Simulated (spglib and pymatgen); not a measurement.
Total pair distribution g(r) of the ideal crystal, all pairs weighted alike, broadened by a Gaussian of σ = 0.08 Å:

(r (Å), g(r)): (2.2, 0.00); (2.3, 0.08); (2.4, 0.38); (2.5, 0.71); (2.6, 2.68); (2.7, 4.66); (2.8, 2.84); (2.9, 1.11); (3.0, 0.87); (3.1, 2.17); (3.2, 1.69); (3.3, 1.35); (3.4, 0.96); (3.5, 0.33); (3.6, 0.25); (3.7, 0.71); (3.8, 0.58); (3.9, 0.37); (4.0, 0.75); (4.1, 0.64); (4.2, 0.38); (4.3, 0.81); (4.4, 1.24); (4.5, 0.83); (4.6, 0.34); (4.7, 0.25); (4.8, 0.70); (4.9, 0.85); (5.0, 1.15); (5.1, 1.19); (5.2, 2.20); (5.3, 2.87); (5.4, 2.26); (5.5, 1.22); (5.6, 1.46); (5.7, 1.24); (5.8, 0.53); (5.9, 0.25); (6.0, 0.62)

Pick the candidate that matches the pair distribution.
(A) ScInCu4, F-43m (No. 216), a = b = c = 7.0120 Å, α = β = γ = 90.00°
(B) Sc2InCu2, P4/mbm (No. 127), a = b = 7.1746 Å, c = 3.4908 Å, α = β = γ = 90.00°
(C) Sc2InNi2, P4/mbm (No. 127), a = b = 7.1360 Å, c = 3.3304 Å, α = β = γ = 90.00°
(D) ScNi4Au, F-43m (No. 216), a = b = c = 6.7685 Å, α = β = γ = 90.00°

C, Sc2InNi2, P4/mbm (No. 127), a = b = 7.1360 Å, c = 3.3304 Å, α = β = γ = 90.00°

Other candidates: ScInCu4, DFT-relaxed, Materials Project mp-13240; ScNi4Au, DFT-relaxed, Materials Project mp-1072255; Sc2InCu2, DFT-relaxed, Materials Project mp-1078544.

Coordinates from mp-13416 of the Materials Project (computed, not measured). (spglib and pymatgen; tolerance 0.01 Å.)
